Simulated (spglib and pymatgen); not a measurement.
Simulated powder pattern, Cu Kα1, λ = 1.54056 Å (kinematic, ideal powder, no thermal factors, no anomalous dispersion; the 14 strongest lines at most, above 1 %, up to 2θ = 90°):

```json
[
 {"2θ (°)": "36.92", "I/Imax (%)": "47"},
 {"2θ (°)": "41.48", "I/Imax (%)": "70"},
 {"2θ (°)": "42.89", "I/Imax (%)": "9.1"},
 {"2θ (°)": "44.13", "I/Imax (%)": "100"},
 {"2θ (°)": "44.58", "I/Imax (%)": "64"},
 {"2θ (°)": "47.70", "I/Imax (%)": "12"},
 {"2θ (°)": "49.39", "I/Imax (%)": "9.4"},
 {"2θ (°)": "52.69", "I/Imax (%)": "7.4"},
 {"2θ (°)": "66.52", "I/Imax (%)": "8.1"},
 {"2θ (°)": "69.62", "I/Imax (%)": "25"},
 {"2θ (°)": "71.54", "I/Imax (%)": "23"},
 {"2θ (°)": "77.19", "I/Imax (%)": "23"},
 {"2θ (°)": "78.16", "I/Imax (%)": "6.3"},
 {"2θ (°)": "78.58", "I/Imax (%)": "23"}
]
```

**Question.** To which candidate does the pattern belong?
A. Nb2Co3Ge, P6₃/mmc (No. 194), a = b = 4.8655 Å, c = 7.6201 Å, α = β = 90.00°, γ = 120.00°
B. NbCoO4, C2/m (No. 12), a = 12.2577 Å, b = 3.8406 Å, c = 6.5516 Å, α = γ = 90.00°, β = 107.88°
C. NbCoB2, Pnma (No. 62), a = 5.9263 Å, b = 3.1651 Å, c = 8.1585 Å, α = β = γ = 90.00°
D. NbGePt, Pnma (No. 62), a = 6.5503 Å, b = 3.9017 Å, c = 7.5719 Å, α = β = γ = 90.00°

**Answer.** A, Nb2Co3Ge, P6₃/mmc (No. 194), a = b = 4.8655 Å, c = 7.6201 Å, α = β = 90.00°, γ = 120.00°

Other candidates: NbCoB2, DFT-relaxed, Materials Project mp-20877; NbGePt, DFT-relaxed, Materials Project mp-1103346; NbCoO4, DFT-relaxed, Materials Project mp-31518.

Coordinates from mp-1220720 of the Materials Project (computed, not measured). Analysis: spglib and pymatgen, 0.01 Å.
